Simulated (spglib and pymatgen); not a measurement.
This cell was written in a non-standard basis with a shifted origin.

```
CELL_PARAMETERS angstrom
     -2.53534     1.74164    -2.97828
      0.48520     4.11317    -1.08526
      2.30925     1.69952    -0.97197
ATOMIC_POSITIONS crystal
  Mn 0.05817 0.34936 0.34206
  Rh 0.55817 0.34936 0.84206
```

**Question.** Find the space group, the conventional cell and the occupied Wyckoff positions.

**Answer.** Cubic, point group m-3m, Pearson symbol cP2, CsCl type structure; the primitive cell holds 2 atoms. Sites, in one of the equivalent choices of origin:

Space group Pm-3m (No. 221); a = b = c = 3.0275 Å, α = β = γ = 90.00°

```
atom  site  symmetry       x       y       z
----  ----  --------  ------  ------  ------
Mn      1a      m-3m  0.0000  0.0000  0.0000
Rh      1b      m-3m  0.5000  0.5000  0.5000
```

Structure: Materials Project mp-417, relaxed with DFT. Analysis: spglib and pymatgen, 0.01 Å.
